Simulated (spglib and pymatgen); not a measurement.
ScCd$_{7}$ in Cmcm

Space group Cmcm (No. 63); a = 7.325 Å, b = 10.098 Å, c = 9.317 Å, α = 90.00°, β = 90.00°, γ = 90.00°

| atom | site | symmetry | x | y | z |
|---|---|---|---|---|---|
| Sc | 4c | m2m | 0.0000 | 0.4785 | 0.2500 |
| Cd | 8g | ..m | 0.2019 | 0.1991 | 0.2500 |
| Cd | 8f | m.. | 0.0000 | 0.7088 | 0.0179 |
| Cd | 8e | 2.. | 0.2098 | 0.0000 | 0.0000 |
| Cd | 4c | m2m | 0.0000 | 0.0872 | 0.7500 |

Task: What layers does a cut along (110) meet, and what is the surface unit cell?

Result: Surface mesh 6.238 Å × 9.317 Å, angle 90.0°, area 58.12 Å². The stacking repeats (up to a lateral shift) every 5.930 Å. Layers (atoms within 0.1 Å grouped), per mesh:

```tsv
layer	height (Å)	atoms	gap to next (Å)
1	0.00	Cd	0.52
2	0.52	Cd2	0.52
3	1.03	Cd	0.73
4	1.76	Cd2	0.48
5	2.24	Cd2	0.65
6	2.89	Cd	0.46
7	3.35	Sc	0.25
8	3.61	Sc	0.46
9	4.07	Cd	0.65
10	4.72	Cd2	0.48
11	5.20	Cd2	0.73
```

Coordinates from mp-31502 of the Materials Project (computed, not measured). By spglib and pymatgen, symprec 0.01 Å.
